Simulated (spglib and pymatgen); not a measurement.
Ce3SiI3 structure problem

The cell below is in an arbitrary setting: basis, origin, orientation and order of atoms are not standard.

```cif
data_Ce12I12Si4
_chemical_formula_sum 'Ce12 I12 Si4'
_space_group_name_H-M_alt 'P 1'
_space_group_IT_number 1
_cell_length_a 12.39787
_cell_length_b 12.39787
_cell_length_c 20.55954
_cell_angle_alpha 72.452
_cell_angle_beta 154.761
_cell_angle_gamma 90.000
loop_
_space_group_symop_operation_xyz
  'x, y, z'
loop_
_atom_site_label
_atom_site_type_symbol
_atom_site_fract_x
_atom_site_fract_y
_atom_site_fract_z
_atom_site_occupancy
Ce1 Ce 0.01952 0.08417 0.82290 1
Ce2 Ce 0.08168 0.28755 0.35398 1
Ce3 Ce 0.05060 0.83417 0.32290 1
Ce4 Ce 0.59722 0.05309 0.85398 1
Ce5 Ce 0.31614 0.30309 0.85398 1
Ce6 Ce 0.80060 0.30309 0.82290 1
Ce7 Ce 0.33168 0.56863 0.35398 1
Ce8 Ce 0.98844 0.56863 0.79182 1
Ce9 Ce 0.26952 0.05309 0.32290 1
Ce10 Ce 0.75398 0.08417 0.29182 1
Ce11 Ce 0.73844 0.84971 0.79182 1
Ce12 Ce 0.47290 0.83417 0.29182 1
I1 I 0.56221 0.06863 0.34100 1
I2 I 0.25791 0.06863 0.80480 1
I3 I 0.54411 0.55958 0.32290 1
I4 I 0.50791 0.33673 0.80480 1
I5 I 0.29411 0.57768 0.82290 1
I6 I 0.99886 0.57768 0.30480 1
I7 I 0.81221 0.80053 0.34100 1
I8 I 0.77601 0.32768 0.32290 1
I9 I 0.26696 0.32768 0.30480 1
I10 I 0.80316 0.55958 0.84100 1
I11 I 0.52601 0.80958 0.82290 1
I12 I 0.07126 0.80958 0.84100 1
Si1 Si 0.03506 0.06863 0.32290 1
Si2 Si 0.78506 0.06863 0.82290 1
Si3 Si 0.28506 0.81863 0.32290 1
Si4 Si 0.03506 0.31863 0.82290 1
```

Question: What is the symmetry of this crystal? Give space group, standard cell and sites.

Answer: Cubic, point group 432, Pearson symbol cI56; the primitive cell holds 28 atoms. Sites, in one of the equivalent choices of origin:

Space group I4₁32 (No. 214); a = b = c = 12.3979 Å, α = β = γ = 90.00°

```
atom  site  symmetry       x       y       z
----  ----  --------  ------  ------  ------
Ce     24g       ..2  0.1095  0.3595  0.1250
Si      8a       .32  0.1250  0.1250  0.1250
I      24h       ..2  0.1159  0.1341  0.6250
```

The structure is the DFT-relaxed one (GGA, GGA+U or r2SCAN) of Materials Project entry mp-1214037. (spglib and pymatgen; tolerance 0.01 Å.)
